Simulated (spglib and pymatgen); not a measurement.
A powder of Rb₂TlRhF₆ is cubic.

Simulated powder pattern, Mo Kα, λ = 0.71073 Å (kinematic, ideal powder, no thermal factors, no anomalous dispersion; the 18 strongest lines at most, above 1 %, up to 2θ = 45°):

| 2θ (°) | I/Imax (%) |
|---|---|
| 7.62 | 4.4 |
| 8.80 | 18 |
| 12.46 | 100 |
| 14.62 | 7.0 |
| 17.66 | 36 |
| 19.26 | 5.8 |
| 19.76 | 8.5 |
| 21.67 | 46 |
| 25.07 | 25 |
| 26.62 | 4.4 |
| 28.09 | 25 |
| 30.83 | 8.2 |
| 33.37 | 28 |
| 35.75 | 3.7 |
| 38.00 | 13 |
| 40.14 | 9.8 |
| 42.20 | 7.0 |
| 44.17 | 6.9 |

Question: Assign Miller indices and find the cell.

Answer: With 1/d² = (h² + k² + l²)/a², the values of sin²θ stand in the ratios 3 : 4 : 8 : 11 : 16 : 19 : 20 : 24 : 32 : 36 : 40 : 48 : 56 : 64 : 72 : 80 : 88 : 96. Centring F, a = 9.2612 Å, b = 9.2612 Å, c = 9.2612 Å, α = 90.00°, β = 90.00°, γ = 90.00°. Lines: 7.62° (111), 8.80° (200), 12.46° (220), 14.62° (311), 17.66° (400), 19.26° (331), 19.76° (420), 21.67° (422), 25.07° (440), 26.62° (442)+(600), 28.09° (620), 30.83° (444), 33.37° (642), 35.75° (800), 38.00° (822)+(660), 40.14° (840), 42.20° (664), 44.17° (844). The structure behind the pattern has space group Fm-3m (No. 225); the lines alone need not fix it.

The structure is the DFT-relaxed one (GGA, GGA+U or r2SCAN) of Materials Project entry mp-1113861. Analysis: spglib and pymatgen, 0.01 Å.
